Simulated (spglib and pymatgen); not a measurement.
An unreduced description of a crystal follows.

```yaml
crystal:
  lattice:
    - [-7.80942, 20.30315, 27.85404]
    - [3.14740, 0.61688, 0.24703]
    - [-1.83239, 1.75415, -1.97812]
  atoms:
    - { symbol: Mo, position: [0.38053, 0.63283, 0.67939] }
    - { symbol: Mo, position: [0.56933, 0.15496, 0.53486] }
    - { symbol: Mo, position: [0.75583, 0.00813, 0.05469] }
    - { symbol: Mo, position: [0.19313, 0.77876, 0.15866] }
    - { symbol: S, position: [0.14943, 0.40173, 0.44829] }
    - { symbol: S, position: [0.61313, 0.86543, 0.91199] }
    - { symbol: S, position: [0.52543, 0.77773, 0.82429] }
    - { symbol: S, position: [0.79963, 0.38526, 0.76516] }
    - { symbol: S, position: [0.23693, 0.48923, 0.53579] }
    - { symbol: S, position: [0.71203, 0.29766, 0.67756] }
    - { symbol: Se, position: [0.42853, 0.01416, 0.39406] }
    - { symbol: Se, position: [0.33253, 0.91816, 0.29806] }
```

Question: What is the symmetry of this crystal? Give space group, standard cell and sites.

Answer: Trigonal, point group 3m, Pearson symbol hP12; the primitive cell holds 12 atoms. Sites, in one of the equivalent choices of origin:

Space group P3m1 (No. 156); a = b = 3.217 Å, c = 35.195 Å, α = β = 90.00°, γ = 120.00°

| atom | site | symmetry | x | y | z |
|---|---|---|---|---|---|
| Mo | 1c | 3m. | 0.6667 | 0.3333 | 0.0946 |
| Mo | 1c | 3m. | 0.6667 | 0.3333 | 0.4699 |
| Mo | 1a | 3m. | 0.0000 | 0.0000 | 0.2811 |
| Mo | 1a | 3m. | 0.0000 | 0.0000 | 0.6573 |
| Se | 1a | 3m. | 0.0000 | 0.0000 | 0.4219 |
| Se | 1a | 3m. | 0.0000 | 0.0000 | 0.5179 |
| S | 1c | 3m. | 0.6667 | 0.3333 | 0.3250 |
| S | 1c | 3m. | 0.6667 | 0.3333 | 0.7010 |
| S | 1a | 3m. | 0.0000 | 0.0000 | 0.0508 |
| S | 1a | 3m. | 0.0000 | 0.0000 | 0.1384 |
| S | 1c | 3m. | 0.6667 | 0.3333 | 0.2373 |
| S | 1c | 3m. | 0.6667 | 0.3333 | 0.6135 |

Coordinates from mp-1027608 of the Materials Project (computed, not measured). (spglib and pymatgen; tolerance 0.01 Å.)
